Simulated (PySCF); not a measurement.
Gas-phase reaction: 6 C2HF5 = 5 C2F6 + C2H6

Computed with PySCF and rigid-rotor harmonic-oscillator thermochemistry at 1 bar. † marks an energy on the PBE0/def2-TZVP geometry and frequencies; other levels use their own. MP2 freezes the core. All species are closed-shell singlets. B3LYP is the form with VWN-RPA correlation. MP2 isn't extrapolated to the basis-set limit; its ΔH°(298 K) is -183.2 kJ in def2-SVP and -131.4 kJ in def2-TZVPP. The harmonic model lacks anharmonicity and excited electronic states, which grow with temperature; levels with a mode under 35 cm⁻¹ are left out. Internal rotation in C2HF5, C2F6, C2H6 is treated as a harmonic vibration of one conformer, which makes the entropy rough.

ΔH° and ΔS° at 298 K: B3LYP/def2-TZVP† -104 kJ, -113 J/K; MP2/def2-TZVPP† -131 kJ, -113 J/K; PBE/def2-SVP -176 kJ, -110 J/K.

Task: With the heat capacities included, give log10 K (1 bar) at 600, 1000, 1200, 1400, 2500 K from B3LYP/def2-TZVP†, MP2/def2-TZVPP†, PBE/def2-SVP.

Result: 
```json
[
 {"T (K)": "600", "B3LYP/def2-TZVP†": "3.3", "MP2/def2-TZVPP†": "5.7", "PBE/def2-SVP": "9.7"},
 {"T (K)": "1000", "B3LYP/def2-TZVP†": "-0.2", "MP2/def2-TZVPP†": "1.3", "PBE/def2-SVP": "3.7"},
 {"T (K)": "1200", "B3LYP/def2-TZVP†": "-1.0", "MP2/def2-TZVPP†": "0.2", "PBE/def2-SVP": "2.3"},
 {"T (K)": "1400", "B3LYP/def2-TZVP†": "-1.6", "MP2/def2-TZVPP†": "-0.6", "PBE/def2-SVP": "1.2"},
 {"T (K)": "2500", "B3LYP/def2-TZVP†": "-3.2", "MP2/def2-TZVPP†": "-2.6", "PBE/def2-SVP": "-1.5"}
]
```
